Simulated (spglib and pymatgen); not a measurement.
**PrCdCu structure problem**

```yaml
crystal:
  lattice:
    - [7.63890, 0.00000, 0.00000]
    - [-3.81945, 6.61548, 0.00000]
    - [0.00000, 0.00000, 4.02832]
  atoms:
    - { symbol: Pr, position: [0.41388, 0.00000, 0.50000] }
    - { symbol: Pr, position: [0.58612, 0.58612, 0.50000] }
    - { symbol: Pr, position: [0.00000, 0.41388, 0.50000] }
    - { symbol: Cd, position: [0.75614, 0.00000, 0.00000] }
    - { symbol: Cd, position: [0.24386, 0.24386, 0.00000] }
    - { symbol: Cd, position: [0.00000, 0.75614, 0.00000] }
    - { symbol: Cu, position: [0.33333, 0.66667, 0.00000] }
    - { symbol: Cu, position: [0.66667, 0.33333, 0.00000] }
    - { symbol: Cu, position: [0.00000, 0.00000, 0.50000] }
```

Problem. Compute the reciprocal basis b1, b2, b3 (a_i·b_j = 2π δ_ij).

Solution. rows in 1/Å:
```
0.8225  0.4749  0.0000
0.0000  0.9498  0.0000
0.0000  0.0000  1.5598
```

Zone volume 1.218 Å⁻³.

Problem. Reduce the Γ-centred 12×12×12 Monkhorst–Pack mesh by symmetry and time reversal: how many points are left?

Solution. 133 of 1728.

Problem. Give a standard band path and its points in this reciprocal basis.

Solution. This is not unique; one that fits is the path of Hinuma et al. (seekpath, lattice type hP2): Γ–M, M–K, K–Γ, Γ–A, A–L, L–H, H–A, L–M, H–K.

```tsv
point	k1	k2	k3
Γ	0.0000	0.0000	0.0000
M	0.5000	0.0000	0.0000
K	0.3333	0.3333	0.0000
A	0.0000	0.0000	0.5000
L	0.5000	0.0000	0.5000
H	0.3333	0.3333	0.5000
```

Coordinates from mp-1084809 of the Materials Project (computed, not measured). Worked out with spglib and pymatgen to 0.01 Å.
